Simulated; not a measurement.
**Stack of 1T-PtSSe under 1T-PtSe2, shifted by a third of the diagonal in a perpendicular field**

What dipole does a perpendicular field induce in the stack of 1T-PtSSe under 1T-PtSe2, shifted by a third of the diagonal, and does the gap follow? A positive field points along +c.

Method: plane-wave DFT, PBE-D3(BJ), built-in PAW.

## 1. The structure

The cell holds 6 atoms: 3 Se, 2 Pt and 1 S. Cell: a = 3.705 Å, b = 3.705 Å, c = 45.840 Å, α = 90.0°, β = 90.0°, γ = 120.0°. Regions: layer 1: 1T-PtSSe, 3 atoms (1 Se, 1 Pt and 1 S); layer 2: 1T-PtSe2, 3 atoms (2 Se and 1 Pt). Vacuum lies along c.

Coordinates:

```cif
data_structure
_symmetry_space_group_name_H-M 'P 1'
_symmetry_Int_Tables_number 1
_cell_length_a 3.7050
_cell_length_b 3.7050
_cell_length_c 45.8401
_cell_angle_alpha 90.000
_cell_angle_beta 90.000
_cell_angle_gamma 120.000
_cell_volume 544.95
loop_
_atom_site_label
_atom_site_type_symbol
_atom_site_fract_x
_atom_site_fract_y
_atom_site_fract_z
_atom_site_occupancy
Se1 Se 0.66667 0.33333 0.41885 1
Pt2 Pt 0.00000 0.00000 0.44564 1
S3 S 0.33333 0.66667 0.46515 1
Se4 Se 0.00000 0.00000 0.53168 1
Pt5 Pt 0.33333 0.66667 0.55642 1
Se6 Se 0.66667 0.33333 0.58115 1
```

## 2. Relaxing the slab

The starting cell is a guess, so the in-plane lattice and the atoms are relaxed first, with the slab cut off from its images along the normal.

Contents of input.yaml:

```yaml
crystal:
  lattice:
    - [3.705, 0.0, 0.0]
    - [-1.8525, 3.208624121, 0.0]
    - [0.0, 0.0, 45.8401254418]
  atoms:
    - { symbol: Se, position: [0.6666666667, 0.3333333333, 0.4188470214] }
    - { symbol: Pt, position: [0.0, 0.0, 0.4456353524] }
    - { symbol: S, position: [0.3333333333, 0.6666666667, 0.465147236] }
    - { symbol: Se, position: [0.0, 0.0, 0.5316828305] }
    - { symbol: Pt, position: [0.3333333333, 0.6666666667, 0.5564179046] }
    - { symbol: Se, position: [0.6666666667, 0.3333333333, 0.5811529786] }
  periodic: [true, true, false]
kpoints:
  mp_grid: { grid: [12, 12, 1] }
hamiltonian:
  xc: pbe
  dispersion: d3bj
scf:
  occupations: { method: fermi_dirac, width: 0.05 }
  convergence: { dr2_threshold: 1.0e-09 }
relax:
  f_tol: 0.004
  max_steps: 90
  cell: {}
output:
  write_potential: true
  write_density: true
  volumetric_format: npy
```

Launch:

```console
> dft run input.yaml --threads 4 --pin off --max-ram 6144MiB --backend cpu --events-out ev --progress --plain --runs-dir out
```

Numbers of over 12 decimals in the logs are rounded to 6 here.

Output:

```text
Warning: relax.cell: scf.convergence.dr2_threshold = 1e-9 eV is looser than the 1.97265910723e-10 eV advised for a relaxation that steers and ends on the stress (1e-10 eV for each atom of the cell: 6, times the square of relax.cell.stress_2d_tol = 0.05 N/m over 17.4 Å (the atoms' height at the walk's start and 5 Å past either face), 2.867e-2 GPa, over a crystal's default 0.05). What an SCF threshold leaves in a stress goes as its square root, and in the free energy as the threshold itself, and one threshold admits the most on a small cell: [figures from the program's tests cut] Set scf.convergence.dr2_threshold to 1.97265910723e-10 eV or tighter. [rest of the remark cut]
Engine: dft, x86_64-unknown-linux-gnu
Pseudopotentials: kind: paw
Pseudopotential: Se, paw, valence charge 16, recommended cutoff 420 eV (normal), Se.paw
Pseudopotential: Pt, paw, valence charge 18, recommended cutoff 420 eV (normal), Pt.paw
Pseudopotential: S, paw, valence charge 6, recommended cutoff 420 eV (normal), S.paw
Functional definition: PBE
  parameter kappa = 0.804
  parameter beta = 0.066725
  exchange = pbe_x(kappa = kappa, mu = beta*pi^2/3)
  correlation = pbe_c(beta = beta)
Crystal: 6 atoms, lattice volume = 544.945 Å³
Basis set: ecut = 420 eV, 10689 PW (Γ), exchange–correlation on 50×50×640 points (8 copies of the dense FFT grid, shifted against one another)
Bands: 54, of which v1, the nominal top of the filled ones, is band 45 counted from 1 (44 counted from 0)
Symmetry: 6 space group operations
Space group: P3m1 (ITA 156), of the structure as read, at distance tolerance 8.2e-5 Å
k-points: 19 of 144 (time reversal used)
Non-local potential: Se, projectors of the file, l = 0: 2, l = 1: 2, l = 2: 3, l = 3: 1
Non-local potential: Pt, projectors of the file, l = 0: 3, l = 1: 2, l = 2: 2, l = 3: 1
Non-local potential: S, projectors of the file, l = 0: 2, l = 1: 2, l = 2: 2
PAW form: soft (Blöchl's): semilocal exchange-correlation on the pseudo side does not see the compensation charge
PAW one-centre angular grid: Se, 590 points (default); XC on 64 Gauss nodes
PAW one-centre angular grid: Pt, 590 points (default); XC on 64 Gauss nodes
PAW one-centre angular grid: S, 110 points (default); XC on 64 Gauss nodes
Initial density: superposition of atomic densities (neutral atoms: chi_scale 0, normalization atom), corrected by the library's trained network
Initial wavefunctions: pseudopotential atomic-orbital guess
Functional: x = pbe(κ = 0.804, μ = 0.219515), c = pbe(β = 0.066725)
SCF iter   1: F=—  HF=-42358.715325 eV  |F-HF|=—  |Δ(HF+E_count)|=         —  Δρ=1.98e-3  dr2=9.24e-2  ethr=1.77e-3  ⟨swp⟩=14.8  Hψ=6347  notcnv=0  defer=12
preconditioner: auto → Resta (q_TF=auto, 2.021 Å⁻¹)  ε∞=2.1  [insulator: Δε(μ)=0.689 eV  Ē_g=9.885 eV  σ=0.050 eV  W_gap=1.00  n_scr=70 (ndim 8)  ℏωp=10.6 eV  f_vac=0.760  D(μ)=0.01/eV (n_scr^D=0)  ε∞_Penn≈2.1  vacuum switching on, ρ_ref=7.1e-3 e/Å³]
SCF iter   2: F=—  HF=-42358.724182 eV  |F-HF|=—  |Δ(HF+E_count)|=   8.86e-3  Δρ=1.85e-3  dr2=2.23e-1  ethr=1.03e-4  ⟨swp⟩=4.3  Hψ=2484  notcnv=0  defer=45
preconditioner: auto → LDOS  [insulator: Δε(μ)=0.486 eV  Ē_g=9.813 eV  σ=0.050 eV  W_gap=0.98  n_scr=70 (ndim 8)  ℏωp=10.6 eV  f_vac=0.760  D(μ)=0.06/eV (n_scr^D=2)  ε∞_Penn≈2.2  β→1.0]
SCF iter   3: F=—  HF=-42358.713177 eV  |F-HF|=—  |Δ(HF+E_count)|=   1.10e-2  Δρ=1.18e-3  dr2=3.65e-2  ethr=1.03e-4  ⟨swp⟩=4.5  Hψ=2187  notcnv=0  defer=46
SCF iter   4: F=—  HF=-42358.706671 eV  |F-HF|=—  |Δ(HF+E_count)|=   6.51e-3  Δρ=2.51e-4  dr2=9.56e-4  ethr=4.06e-5  ⟨swp⟩=3.2  Hψ=1954  notcnv=0  defer=48
SCF iter   5: F=—  HF=-42358.706478 eV  |F-HF|=—  |Δ(HF+E_count)|=   1.93e-4  Δρ=1.96e-4  dr2=4.61e-4  ethr=1.06e-6  ⟨swp⟩=4.1  Hψ=2146  notcnv=0  defer=48
SCF iter   6: F=—  HF=-42358.706414 eV  |F-HF|=—  |Δ(HF+E_count)|=   6.39e-5  Δρ=4.75e-5  dr2=2.69e-5  ethr=5.13e-7  ⟨swp⟩=2.6  Hψ=1477  notcnv=0  defer=48
SCF iter   7: F=—  HF=-42358.706432 eV  |F-HF|=—  |Δ(HF+E_count)|=   1.75e-5  Δρ=1.82e-5  dr2=3.31e-6  ethr=2.99e-8  ⟨swp⟩=3.6  Hψ=1905  notcnv=0  defer=48
SCF iter   8: F=—  HF=-42358.706548 eV  |F-HF|=—  |Δ(HF+E_count)|=   1.16e-4  Δρ=5.47e-6  dr2=2.80e-7  ethr=3.68e-9  ⟨swp⟩=3.2  Hψ=1808  notcnv=0  defer=48
SCF iter   9: F=—  HF=-42358.706548 eV  |F-HF|=—  |Δ(HF+E_count)|=   9.25e-8  Δρ=1.93e-6  dr2=8.33e-8  ethr=3.11e-10  ⟨swp⟩=3.8  Hψ=1983  notcnv=0  defer=48
SCF iter  10: F=—  HF=-42358.706548 eV  |F-HF|=—  |Δ(HF+E_count)|=   7.16e-9  Δρ=1.13e-6  dr2=2.41e-8  ethr=9.25e-11  ⟨swp⟩=2.9  Hψ=1607  notcnv=0  defer=48
SCF iter  11: F=—  HF=-42358.706548 eV  |F-HF|=—  |Δ(HF+E_count)|=   1.25e-8  Δρ=4.82e-7  dr2=2.82e-9  ethr=2.68e-11  ⟨swp⟩=2.6  Hψ=1489  notcnv=0  defer=48
SCF iter  12: F=-42358.706548 eV  HF=-42358.706548 eV  |F-HF|=1.68e-9  |Δ(HF+E_count)|=   8.27e-9  Δρ=1.45e-7  dr2=3.34e-10  ethr=1.11e-12  ⟨swp⟩=11.9  Hψ=7500  notcnv=0
SCF 1 converged in 12 iterations: F = -42358.706548 eV  dr2 = 3.34e-10
  greatest PAW one-centre occupation: 1.000 electrons in one spin orbital (limit 2), on the Pt atom at site 4 (counted from 0), in its partial waves of l = 0
relax step   1: F+E_penalty+E_count = -42358.70654823 eV  Δ(F+E_penalty+E_count) = +0.000e0 eV  max|allowed force component| = 3.051e0 eV/Å  Δτ_max = 0.0000 Å  P = +13.029 N/m  Ω = 544.945 Å³  fix = [c, alpha, beta]  reactions: c +0.000 N/m  (12 SCF iters, accepted)
Crystal: 6 atoms, lattice volume = 548.681 Å³
Basis set: ecut = 420 eV, 10761 PW (Γ), exchange–correlation on 50×50×640 points (8 copies of the dense FFT grid, shifted against one another)
Initial density: handed on by an earlier stage of this run
Initial wavefunctions: those handed on with the density
iter 1 solved again at ethr=1.75e-4 eV; its pass at ethr=3.10e-3 eV (dr2=1.58e-1 eV) is discarded
SCF iter   1: F=—  HF=-42359.622704 eV  |F-HF|=—  |Δ(HF+E_count)|=         —  Δρ=6.83e-3  dr2=1.60e-1  ethr=1.75e-4  ⟨swp⟩=4.4  Hψ=6490  notcnv=0
preconditioner: auto → Resta (q_TF=auto, 2.019 Å⁻¹)  ε∞=2.3  [insulator: Δε(μ)=0.460 eV  Ē_g=9.238 eV  σ=0.050 eV  W_gap=0.98  n_scr=70 (ndim 8)  ℏωp=10.5 eV  f_vac=0.753  D(μ)=0.04/eV (n_scr^D=0)  ε∞_Penn≈2.3  vacuum switching on, ρ_ref=6.2e-3 e/Å³]
SCF iter   2: F=—  HF=-42359.610649 eV  |F-HF|=—  |Δ(HF+E_count)|=   1.21e-2  Δρ=3.93e-3  dr2=1.58e-1  ethr=1.75e-4  ⟨swp⟩=4.3  Hψ=2067  notcnv=0  defer=5
SCF iter   3: F=—  HF=-42359.608346 eV  |F-HF|=—  |Δ(HF+E_count)|=   2.30e-3  Δρ=2.63e-3  dr2=1.56e-1  ethr=1.75e-4  ⟨swp⟩=4.2  Hψ=1999  notcnv=0  defer=18
[...]
relax step   4: F+E_penalty+E_count = -42359.64544053 eV  Δ(F+E_penalty+E_count) = -2.248e-2 eV  max|allowed force component| = 7.787e-2 eV/Å  Δτ_max = 0.0601 Å  P = -1.447 N/m  Ω = 541.109 Å³  energy of the carried Pulay correction = +1.944e-4 eV  fix = [c, alpha, beta]  reactions: c -0.000 N/m  (14 SCF iters, accepted)
[...]
relax step   5: F+E_penalty+E_count = -42359.65358021 eV  Δ(F+E_penalty+E_count) = -8.140e-3 eV  max|allowed force component| = 3.068e-2 eV/Å  Δτ_max = 0.0350 Å  P = -0.206 N/m  Ω = 534.250 Å³  energy of the carried Pulay correction = +5.455e-4 eV  fix = [c, alpha, beta]  reactions: c -0.000 N/m  (13 SCF iters, accepted)
[...]
relax step   6: F+E_penalty+E_count = -42359.65424611 eV  Δ(F+E_penalty+E_count) = -6.659e-4 eV  max|allowed force component| = 7.368e-3 eV/Å  Δτ_max = 0.0186 Å  P = -0.027 N/m  Ω = 533.279 Å³  energy of the carried Pulay correction = +5.955e-4 eV  fix = [c, alpha, beta]  reactions: c -0.000 N/m  (12 SCF iters, accepted)
[...]
relax step   7: F+E_penalty+E_count = -42359.65426869 eV  Δ(F+E_penalty+E_count) = -2.259e-5 eV  max|allowed force component| = 1.112e-2 eV/Å  Δτ_max = 0.0050 Å  P = +0.008 N/m  Ω = 533.150 Å³  energy of the carried Pulay correction = +6.022e-4 eV  fix = [c, alpha, beta]  reactions: c +0.000 N/m  (10 SCF iters, accepted)
[...]
relax step   8: F+E_penalty+E_count = -42359.65427845 eV  Δ(F+E_penalty+E_count) = -9.762e-6 eV  max|allowed force component| = 1.422e-4 eV/Å  Δτ_max = 0.0007 Å  P = -0.001 N/m  Ω = 533.111 Å³  energy of the carried Pulay correction = +6.042e-4 eV  fix = [c, alpha, beta]  reactions: c -0.000 N/m  (7 SCF iters, accepted)
Initial wavefunctions: pseudopotential atomic-orbital guess (no wavefunctions were taken with the density)
iter 1 solved again at ethr=6.65e-7 eV; its pass at ethr=3.10e-3 eV (dr2=5.98e-4 eV) is discarded
SCF iter   1: F=—  HF=-42359.653644 eV  |F-HF|=—  |Δ(HF+E_count)|=         —  Δρ=1.90e-5  dr2=3.19e-7  ethr=6.65e-7  ⟨swp⟩=5.3  Hψ=10028  notcnv=0
eigensolver tolerance schedule: the retry pair's looser diagonalisation over-reported the residual by 1873.74 of it (diagonalisation noise at 0.67 of the residual, at the tolerance the schedule requests for it); recorded, not acted on — ethr = c·dr2/N_el stays at c = 1.0e-1
preconditioner: auto → Resta (q_TF=auto, 2.028 Å⁻¹)  ε∞=2.3  [insulator: Δε(μ)=0.653 eV  Ē_g=9.283 eV  σ=0.050 eV  W_gap=1.00  n_scr=70 (ndim 8)  ℏωp=10.7 eV  f_vac=0.747  D(μ)=0.01/eV (n_scr^D=0)  ε∞_Penn≈2.3  vacuum switching on, ρ_ref=6.2e-3 e/Å³]
SCF iter   2: F=—  HF=-42359.653746 eV  |F-HF|=—  |Δ(HF+E_count)|=   1.03e-4  Δρ=9.65e-6  dr2=8.95e-8  ethr=3.55e-10  ⟨swp⟩=4.9  Hψ=3324  notcnv=0
SCF iter   3: F=—  HF=-42359.653747 eV  |F-HF|=—  |Δ(HF+E_count)|=   7.19e-8  Δρ=3.09e-6  dr2=3.90e-7  ethr=9.94e-11  ⟨swp⟩=3.0  Hψ=2197  notcnv=0  recentre
SCF iter   4: F=—  HF=-42359.653746 eV  |F-HF|=—  |Δ(HF+E_count)|=   2.40e-8  Δρ=1.51e-6  dr2=4.07e-8  ethr=9.94e-11  ⟨swp⟩=3.0  Hψ=1738  notcnv=0
SCF iter   5: F=—  HF=-42359.653746 eV  |F-HF|=—  |Δ(HF+E_count)|=  1.31e-10  Δρ=6.18e-7  dr2=1.01e-8  ethr=4.52e-11  ⟨swp⟩=2.4  Hψ=1450  notcnv=0
SCF iter   6: F=-42359.653746 eV  HF=-42359.653746 eV  |F-HF|=2.47e-10  |Δ(HF+E_count)|=  9.17e-10  Δρ=3.42e-7  dr2=3.78e-10  ethr=1.11e-12  ⟨swp⟩=15.9  Hψ=8358  notcnv=0
SCF 9 converged in 6 iterations: F = -42359.653746 eV  dr2 = 3.78e-10
relax step   9: F+E_penalty+E_count = -42359.65374649 eV  Δ(F+E_penalty+E_count) = +5.320e-4 eV  max|allowed force component| = 1.025e-4 eV/Å  Δτ_max = 0.0000 Å  P = -0.005 N/m  Ω = 533.111 Å³  fix = [c, alpha, beta]  reactions: c -0.000 N/m  stress off target by 4.64e-3 N/m on what of the cell is left free  SCF on the basis re-selected at this cell (its energy is not comparable with the rows above)  (6 SCF iters)
basis re-selected at this cell: Δ(F+E_penalty+E_count) = +5.320e-4 eV, ΔP = -0.004 N/m vs the last step (what re-selecting the basis moved, of the pressure what is left beyond the Pulay correction that the steps carried, after the strain that the cell walked since its last selection, with what the two solves' SCF thresholds leave and, on support functions, any second-order correction that the steps lacked; it is no m [...]
WARN: The output density's exchange-correlation potential varies sharply where the density is thin. Do not read a vacuum level from v_tot or v_xc, or from such a field of the output density. On a cell that repeats whose density bears no net charge and no dipole along the vacuum's axis use v_es (v_loc + v_h of the components); under efield.dipole_correction with no amplitude use v_es + v_field, which holds any externa [...]
SCF converged after 6 iterations
Free energy (F): -42359.653746 eV
Harris-Foulkes:  -42359.653746 eV  (|F-HF|=2.47e-10)
Internal energy: -42359.653586 eV  (E = F + TS)
E sigma→0 (E₀):  -42359.653666 eV
Entropy (-TS):   -0.000161 eV (-0.027 meV/atom)
Fermi energy:    -4.740908 eV
--- Per-component energies (eV) ---
  E_band       = -3160.987816
  E_kinetic    = 1735.512563
  E_local      = -513133.187275  (includes V_loc(G=0)·N_el)
  E_nonlocal   = -1358.786660
  E_hartree    = 255255.359618
  E_xc         = -932.962631
  E_vxc        = -987.211110  (∫ρ·V_xc dr)
  E_paw        = -25243.353064  (= ΣΔE_a)
  E_vpaw       = 71.962421  (= ΣTr[D̂ρ^β])
  E_aug_tail   = -0.001349  (compensation charges beyond the density's cutoff)
  E_ewald      = 241319.899384
  E_disp       = -2.134171  (pairwise vdW)
  E_smearing   = -0.000161  (= −TS)
  E_closure    = 0.000000  (closes the sum)
  Σ components = -42359.653746   (vs F -42359.653746, Δ=0.00e0)
--- Forces (eV/Å), atoms counted from 1 ---
  atom   1  Se     0.00000000     0.00000000     0.00006085
  atom   2  Pt     0.00000000    -0.00000000    -0.00003930
  atom   3  S      0.00000000    -0.00000000     0.00000334
  atom   4  Se     0.00000000     0.00000000     0.00001154
  atom   5  Pt     0.00000000     0.00000000    -0.00010239
  atom   6  Se     0.00000000    -0.00000000     0.00006661
  max |Σ_I F_I| component: 6.47e-7 eV/Å
--- 2D stress c σ (N/m, compression-positive) ---
       -0.004640      -0.000000      -0.000000
        0.000000      -0.004640       0.000000
       -0.000000       0.000000      -0.000000
  P = ½ c Tr σ = -0.0046 N/m
--- Band table (eV; the first three rows and the last of 19) ---
  k-point 0: bands = [... 41 lower, -6.0978, -5.4813, -5.3258, -5.3258, -2.8706, -2.8706, -2.3818, -2.3818, ... 5 higher]
  k-point 1: bands = [... 41 lower, -6.0786, -5.5590, -5.3191, -5.1382, -3.3299, -2.9886, -2.8772, -2.4944, ... 5 higher]
  k-point 2: bands = [... 41 lower, -6.1125, -5.6639, -5.3842, -5.1485, -4.0650, -3.6097, -3.2051, -2.7005, ... 5 higher]
  k-point 18: bands = [... 41 lower, -6.9223, -6.6116, -6.3628, -6.3135, -4.2238, -4.0300, -3.6219, -3.3472, ... 5 higher]
  the weakly bound empty levels are not read free of the cell's end (no_gap_told)
--- Relaxed structure (8 steps of the walk, 8 accepted, 1 SCFs on fresh bases) ---
  F+E_penalty+E_count = -42359.65374649 eV   max|allowed force component| = 1.025e-4 eV/Å   (the final SCF, on the basis selected at the relaxed cell)
  cell:  # Å, volume = 533.1109 Å³
    - [3.664549, 0.0, 0]
    - [-1.832275, 3.173593, 0]
    - [0, 0, 45.8401254418]
  atoms:
    - { symbol: Se, position: [0.666667, 0.333333, 0.412251] }
    - { symbol: Pt, position: [-6.927303142222371e-18, 0, 0.441268] }
    - { symbol: S, position: [0.333333, 0.666667, 0.467294] }
    - { symbol: Se, position: [-2.6605091017142788e-18, 0, 0.530005] }
    - { symbol: Pt, position: [0.333333, 0.666667, 0.559293] }
    - { symbol: Se, position: [0.666667, 0.333333, 0.588772] }
```

It took 6.1 min on 4 threads of Intel Xeon at 2.50GHz (Skylake/Cascade Lake), shared host; peak memory 1.2 GiB; 19 min of CPU time.

Relaxation path:

| step | energy less that of the first step (eV) | largest force component (eV/Å) | volume (Å³) |
| --- | --- | --- | --- |
| 1 | 0.0000 | 3.0508 | 544.95 |
| 2 | -0.8909 | 0.3814 | 548.68 |
| 3 | -0.9164 | 0.2129 | 546.92 |
| 4 | -0.9389 | 0.0779 | 541.11 |
| 5 | -0.9470 | 0.0307 | 534.25 |
| 6 | -0.9477 | 0.0074 | 533.28 |
| 7 | -0.9477 | 0.0111 | 533.15 |
| 8 | -0.9477 | 0.0001 | 533.11 |
| 9* | -0.9472 | 0.0001 | 533.11 |

Relaxation steps marked * repeat the geometry before them on a plane-wave basis chosen anew for their cell, so energy and pressure can jump there.

The run keeps the 6 symmetry operations that it works with, so distortions that break them were not tested.

| cell as run | before | after | change |
| --- | --- | --- | --- |
| a (Å) | 3.705 | 3.665 | -1.1 % |
| b (Å) | 3.705 | 3.665 | -1.1 % |

The atoms that moved most (Å, along periodic axes as changes of fractional coordinates times the final cell, across vacuum about the mean position):

| atom | dx | dy | dz | length |
| --- | --- | --- | --- | --- |
| Se6 | 0.000 | 0.000 | 0.349 | 0.349 |
| Se1 | 0.000 | 0.000 | -0.302 | 0.302 |
| Pt2 | 0.000 | 0.000 | -0.200 | 0.200 |
| Pt5 | 0.000 | 0.000 | 0.132 | 0.132 |
| S3 | 0.000 | 0.000 | 0.098 | 0.098 |
| Se4 | 0.000 | 0.000 | -0.077 | 0.077 |

Final coordinates:

```xyz
6
Lattice="3.6645 0.0000 0.0000 -1.8323 3.1736 0.0000 0.0000 0.0000 45.8401" Properties=species:S:1:pos:R:3
Se    1.8323    1.0579   18.8976
Pt    0.0000    0.0000   20.2278
S     0.0000    2.1157   21.4208
Se    0.0000    0.0000   24.2955
Pt    0.0000    2.1157   25.6381
Se    1.8323    1.0579   26.9894
```

This step gave:

```
energy at zero smearing : -42359.6537 eV
```

The lattice constant a goes from 3.705 to 3.665 Å.

(Part 1 of 2 ends here.)

[Logs are printed without paths, hosts, clocks, repeated set-up lines and the standing remarks that a program may print on its own settings, such as how far it seeks lower states.]

[Hosts, paths, dates, database ids (printed as entryN), source tags and the programs' standing remarks are cut or masked in the printed files.]

[Maps of the electrostatic potential energy from the program leave out the sawtooth potential of an applied field or a dipole correction, so their vacuum need not be flat; planar profiles and work functions include it.]
